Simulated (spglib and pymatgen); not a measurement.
## Cu3AsSe4 in I-42m

```cif
data_As2Cu6Se8
_chemical_formula_sum 'Cu6 As2 Se8'
_space_group_name_H-M_alt 'I-42m'
_space_group_IT_number 121
_space_group_name_Hall 'I -4 2'
_cell_length_a 5.55948
_cell_length_b 5.55948
_cell_length_c 11.05017
_cell_angle_alpha 90.000
_cell_angle_beta 90.000
_cell_angle_gamma 90.000
loop_
_atom_site_label
_atom_site_type_symbol
_atom_site_symmetry_multiplicity
_atom_site_Wyckoff_symbol
_atom_site_fract_x
_atom_site_fract_y
_atom_site_fract_z
_atom_site_occupancy
Cu1 Cu 4 d 0.00000 0.50000 0.25000 1
Cu2 Cu 2 b 0.00000 0.00000 0.50000 1
As1 As 2 a 0.00000 0.00000 0.00000 1
Se1 Se 8 i 0.24624 0.24624 0.37115 1
```

### Question
Decompose the zone-centre vibrations into irreducible representations and say which are IR or Raman active.

### Answer
Point group -42m, 8 atoms in the primitive cell, 24 modes. Γ = 2A1 + A2 + 2B1 + 5B2 + 7E. Acoustic: B2 + E. IR active: 4B2 + 6E. Raman active: 2A1 + 2B1 + 4B2 + 6E. Silent: A2. (Labels as in phonopy's character tables, standard setting.)

The structure is the DFT-relaxed one (GGA, GGA+U or r2SCAN) of Materials Project entry mp-675626. Worked out with spglib and pymatgen to 0.01 Å.
